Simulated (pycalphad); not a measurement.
CALPHAD calculation (pycalphad, COST 507 light-alloy database (1999)), 1 atm. The data set is of 1999 and partly superseded. Amounts are mole fractions of atoms.

Q: Give the equilibrium state of Al-0.57Mn-0.7Fe (at.%) at 650 K.

A: 
```
T = 650.00 K, P = 101325 Pa, N = 1 mol of atoms
G = -23728 J/mol, H = 7712 J/mol, S = 48.37 J/(mol K)  (SER reference)
chemical potentials (J/mol): Al -22376, Mn -125180, Fe -131841
phase             fraction      x(Al)      x(Mn)      x(Fe)
FCC_A1              0.9113     1.0000   2.36e-05   2.18e-06
AL6MN               0.0887     0.8571     0.0640     0.0789
```

Q: Give the equilibrium state of Al-0.57Mn-0.7Fe (at.%) at 850 K.

A: 
```
T = 850.00 K, P = 101325 Pa, N = 1 mol of atoms
G = -34234 J/mol, H = 13788 J/mol, S = 56.50 J/(mol K)  (SER reference)
chemical potentials (J/mol): Al -32976, Mn -126989, Fe -136177
phase             fraction      x(Al)      x(Mn)      x(Fe)
FCC_A1              0.9167     0.9992   0.000674   8.12e-05
AL6MN               0.0822     0.8571     0.0615     0.0813
AL13FE4             0.0011     0.7633     0.0226     0.2142
```

Database names, with the compositions (at.%) that they take in these runs: AL6MN: Al 86 Mn 6-8 Fe 6-8; AL13FE4: Al 76 Fe 21 Mn 2. FCC_A1 is fcc.
